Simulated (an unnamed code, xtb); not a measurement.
Noncovalent pair: FH2Sb (SMILES [F][SbH2]) (first 4 atoms) with FH2Sb (SMILES [F][SbH2]); geometry from B3LYP-D3(BJ)/def2-TZVP, rigid monomers moved along the line of their centres of mass till F1···Sb6 is 4.00 Å.
(charge 0, multiplicity 1):
```csv
atom,x (Å),y (Å),z (Å)
F,1.0039,-0.0292,0.9128
Sb,-0.7070,-0.0093,-0.0477
H,-1.1484,-1.5950,0.4409
H,0.0398,-0.6568,-1.4681
F,-0.7146,0.0714,3.9550
Sb,0.9617,-0.2932,4.9074
H,1.0817,-1.9105,4.3434
H,0.0945,-0.8450,6.2995
```

Interaction energies are E(AB) − E(A) − E(B) at the monomers' geometry in the complex; basis-set methods are counterpoise corrected.

Correlated levels freeze the cores. Filled d and f shells under p-block atoms count as core. CBS(a, b) extrapolates the correlation energy as X⁻³ and adds the Hartree–Fock energy of set b.

The values were computed with the unnamed code; xtb for the GFN methods. Each number belongs to the level named beside it. In def2 rows elements past Kr take small-core potentials, without spin–orbit coupling.

What interaction energy does B3LYP/def2-TZVPPD give?

-82 meV

Predict the interaction energy from MP2/CBS(def2-SVPD, def2-TZVPPD) + ΔCCSD(T)/def2-SVPD.

-128 meV

What is the computed interaction energy (GFN-FF)?

-68 meV
